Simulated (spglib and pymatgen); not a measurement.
Space group Im-3m (No. 229); a = b = c = 8.8667 Å, α = β = γ = 90.00°

```json
[
 {"atom": "Tb", "site": "12e", "symmetry": "4m.m", "x": "0.0000", "y": "0.0000", "z": "0.2934"},
 {"atom": "Al", "site": "8c", "symmetry": ".-3m", "x": "0.2500", "y": "0.2500", "z": "0.2500"},
 {"atom": "Ni", "site": "24h", "symmetry": "m.m2", "x": "0.0000", "y": "0.3342", "z": "0.3342"}
]
```

**Question.** List the spots of the zero-order Laue zone for the beam along [112].

**Answer.** one of each Friedel pair, out to 0.64 1/Å (kinematic intensities, thin crystal, no double diffraction; above 0.5 % of the strongest):

| hkl | g (1/Å) | d (Å) | I (%) |
|---|---|---|---|
| 1 -1 0 | 0.159 | 6.270 | 1.0 |
| 2 -2 0 | 0.319 | 3.135 | 3.2 |
| 2 2 -2 | 0.391 | 2.560 | 27 |
| 3 1 -2 | 0.422 | 2.370 | 5.4 |
| 1 3 -2 | 0.422 | 2.370 | 5.4 |
| 3 -3 0 | 0.478 | 2.090 | 100 |
| 4 0 -2 | 0.504 | 1.983 | 1.9 |
| 0 4 -2 | 0.504 | 1.983 | 1.9 |
| 5 -1 -2 | 0.618 | 1.619 | 3.7 |
| 1 -5 2 | 0.618 | 1.619 | 3.7 |
| 4 -4 0 | 0.638 | 1.567 | 5.4 |

The structure is the DFT-relaxed one (GGA, GGA+U or r2SCAN) of Materials Project entry mp-1191827. Analysis: spglib and pymatgen, 0.01 Å.
